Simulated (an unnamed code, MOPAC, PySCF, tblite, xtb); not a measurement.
Scan of H₂Ge, singlet: map of symmetric stretch and bend. Scanned: Ge-H bond length and H-Ge-H angle.

Levels of theory: GFN2-xTB, 300 K electronic temperature (tblite); RHF/def2-SVP (PySCF); FCI/cc-pVDZ = full CI/cc-pVDZ, cores with 3d frozen (unnamed code); RHF/cc-pVDZ (unnamed code); MP2/cc-pVDZ = MP2 on RHF/cc-pVDZ, cores with 3d frozen run with the unnamed code; CCSD/cc-pVDZ = CCSD on RHF/cc-pVDZ, cores with 3d frozen (unnamed code); CCSD(T)/cc-pVDZ = CCSD(T) on RHF/cc-pVDZ, cores with 3d frozen (unnamed code); CASSCF(6,6)/cc-pVDZ (unnamed code); MRCISD+Q/cc-pVDZ = FIC MRCISD+Q on CASSCF(6,6)/cc-pVDZ, cores with 3d frozen run with the unnamed code; NEVPT2/cc-pVDZ = SC NEVPT2 on CASSCF(6,6)/cc-pVDZ, cores with 3d frozen (unnamed code); NEVPT4(SD)/cc-pVDZ = FIC NEVPT4(SD) on CASSCF(6,6)/cc-pVDZ, cores with 3d frozen in the unnamed code; CCSDT/cc-pVDZ = unnamed code with CCSDT on RHF/cc-pVDZ, cores with 3d frozen; CCSDT(Q)/cc-pVDZ = CCSDT(Q) on RHF/cc-pVDZ, cores with 3d frozen (unnamed code); RKS-B3LYP/cc-pVDZ = restricted B3LYP/cc-pVDZ (unnamed code); RKS-PBE/cc-pVDZ = restricted PBE/cc-pVDZ (unnamed code); AM1, restricted, heats of formation (MOPAC); PM7, restricted, heats of formation (MOPAC); GFN1-xTB (xtb); RKS-B3LYP/6-31G* = PySCF with restricted B3LYP/6-31G*, spherical d; RHF/STO-3G = restricted Hartree-Fock/STO-3G in PySCF; RHF/6-31G* = restricted Hartree-Fock/6-31G*, spherical d (PySCF); RMP2/3-21G = PySCF with restricted MP2 (frozen core)/3-21G.

Energies in eV at chosen points (x: Ge-H bond length (Å); y: H-Ge-H angle (°)), relative to x = 1.61, y = 90.19:

```json
[
 {"method": "GFN2-xTB", "(1.45, 171.10)": "4.065", "(1.61, 78.99)": "0.030", "(1.70, 142.06)": "1.178", "(1.53, 90.19)": "0.059", "(1.99, 180)": "1.515", "(1.99, 90.19)": "0.762", "(1.99, 99.38)": "0.781"},
 {"method": "RHF", "(1.45, 171.10)": "3.208", "(1.61, 78.99)": "0.139", "(1.70, 142.06)": "1.707", "(1.53, 90.19)": "0.035", "(1.99, 180)": "5.126", "(1.99, 90.19)": "1.501", "(1.99, 99.38)": "1.536"},
 {"method": "FCI/cc-pVDZ", "(1.45, 171.10)": "2.942", "(1.61, 78.99)": "0.104", "(1.70, 142.06)": "1.485", "(1.53, 90.19)": "0.076", "(1.99, 180)": "3.561", "(1.99, 90.19)": "1.208", "(1.99, 99.38)": "1.244"},
 {"method": "RHF/cc-pVDZ", "(1.45, 171.10)": "3.217", "(1.61, 78.99)": "0.138", "(1.70, 142.06)": "1.692", "(1.53, 90.19)": "0.044", "(1.99, 180)": "5.072", "(1.99, 90.19)": "1.471", "(1.99, 99.38)": "1.504"},
 {"method": "MP2/cc-pVDZ", "(1.45, 171.10)": "3.176", "(1.61, 78.99)": "0.108", "(1.70, 142.06)": "1.615", "(1.53, 90.19)": "0.056", "(1.99, 180)": "4.775", "(1.99, 90.19)": "1.380", "(1.99, 99.38)": "1.420"},
 {"method": "CCSD/cc-pVDZ", "(1.45, 171.10)": "3.116", "(1.61, 78.99)": "0.106", "(1.70, 142.06)": "1.516", "(1.53, 90.19)": "0.072", "(1.99, 180)": "—", "(1.99, 90.19)": "1.241", "(1.99, 99.38)": "1.277"},
 {"method": "CCSD(T)/cc-pVDZ", "(1.45, 171.10)": "3.040", "(1.61, 78.99)": "0.104", "(1.70, 142.06)": "1.495", "(1.53, 90.19)": "0.075", "(1.99, 180)": "—", "(1.99, 90.19)": "1.216", "(1.99, 99.38)": "1.252"},
 {"method": "CASSCF(6,6)/cc-pVDZ", "(1.45, 171.10)": "3.183", "(1.61, 78.99)": "0.120", "(1.70, 142.06)": "1.370", "(1.53, 90.19)": "0.112", "(1.99, 180)": "3.564", "(1.99, 90.19)": "1.030", "(1.99, 99.38)": "1.060"},
 {"method": "MRCISD+Q/cc-pVDZ", "(1.45, 171.10)": "2.949", "(1.61, 78.99)": "0.104", "(1.70, 142.06)": "1.490", "(1.53, 90.19)": "0.074", "(1.99, 180)": "3.608", "(1.99, 90.19)": "1.213", "(1.99, 99.38)": "1.250"},
 {"method": "NEVPT2/cc-pVDZ", "(1.45, 171.10)": "2.985", "(1.61, 78.99)": "0.101", "(1.70, 142.06)": "1.463", "(1.53, 90.19)": "0.092", "(1.99, 180)": "3.540", "(1.99, 90.19)": "1.125", "(1.99, 99.38)": "1.163"},
 {"method": "NEVPT4(SD)/cc-pVDZ", "(1.45, 171.10)": "2.948", "(1.61, 78.99)": "0.103", "(1.70, 142.06)": "1.487", "(1.53, 90.19)": "0.077", "(1.99, 180)": "3.588", "(1.99, 90.19)": "1.195", "(1.99, 99.38)": "1.233"},
 {"method": "CCSDT/cc-pVDZ", "(1.45, 171.10)": "—", "(1.61, 78.99)": "0.104", "(1.70, 142.06)": "1.487", "(1.53, 90.19)": "0.076", "(1.99, 180)": "—", "(1.99, 90.19)": "1.208", "(1.99, 99.38)": "1.244"},
 {"method": "CCSDT(Q)/cc-pVDZ", "(1.45, 171.10)": "—", "(1.61, 78.99)": "0.104", "(1.70, 142.06)": "1.486", "(1.53, 90.19)": "0.076", "(1.99, 180)": "—", "(1.99, 90.19)": "1.208", "(1.99, 99.38)": "1.244"},
 {"method": "RKS-B3LYP/cc-pVDZ", "(1.45, 171.10)": "3.167", "(1.61, 78.99)": "0.088", "(1.70, 142.06)": "1.527", "(1.53, 90.19)": "0.087", "(1.99, 180)": "4.286", "(1.99, 90.19)": "1.155", "(1.99, 99.38)": "1.192"},
 {"method": "RKS-PBE/cc-pVDZ", "(1.45, 171.10)": "3.082", "(1.61, 78.99)": "0.073", "(1.70, 142.06)": "1.466", "(1.53, 90.19)": "0.108", "(1.99, 180)": "4.091", "(1.99, 90.19)": "1.054", "(1.99, 99.38)": "1.094"},
 {"method": "AM1", "(1.45, 171.10)": "-0.120", "(1.61, 78.99)": "0.183", "(1.70, 142.06)": "0.018", "(1.53, 90.19)": "-0.081", "(1.99, 180)": "1.577", "(1.99, 90.19)": "1.897", "(1.99, 99.38)": "1.811"},
 {"method": "PM7", "(1.45, 171.10)": "-0.243", "(1.61, 78.99)": "0.187", "(1.70, 142.06)": "0.764", "(1.53, 90.19)": "-0.042", "(1.99, 180)": "3.847", "(1.99, 90.19)": "1.560", "(1.99, 99.38)": "1.573"},
 {"method": "GFN1-xTB", "(1.45, 171.10)": "3.172", "(1.61, 78.99)": "0.082", "(1.70, 142.06)": "1.421", "(1.53, 90.19)": "-0.059", "(1.99, 180)": "3.565", "(1.99, 90.19)": "1.519", "(1.99, 99.38)": "1.565"},
 {"method": "RKS-B3LYP/6-31G*", "(1.45, 171.10)": "3.237", "(1.61, 78.99)": "0.083", "(1.70, 142.06)": "1.552", "(1.53, 90.19)": "0.091", "(1.99, 180)": "4.351", "(1.99, 90.19)": "1.150", "(1.99, 99.38)": "1.189"},
 {"method": "RHF/STO-3G", "(1.45, 171.10)": "3.410", "(1.61, 78.99)": "0.168", "(1.70, 142.06)": "2.773", "(1.53, 90.19)": "-0.296", "(1.99, 180)": "8.619", "(1.99, 90.19)": "3.183", "(1.99, 99.38)": "3.249"},
 {"method": "RHF/6-31G*", "(1.45, 171.10)": "3.288", "(1.61, 78.99)": "0.133", "(1.70, 142.06)": "1.718", "(1.53, 90.19)": "0.050", "(1.99, 180)": "5.179", "(1.99, 90.19)": "1.461", "(1.99, 99.38)": "1.496"},
 {"method": "RMP2/3-21G", "(1.45, 171.10)": "3.251", "(1.61, 78.99)": "0.113", "(1.70, 142.06)": "1.569", "(1.53, 90.19)": "0.096", "(1.99, 180)": "4.680", "(1.99, 90.19)": "1.116", "(1.99, 99.38)": "1.154"}
]
```

Dashes: no converged value, or the column stops at the first point that the program doubted or that broke a chosen test of continuity, which isn't proof of a fault.
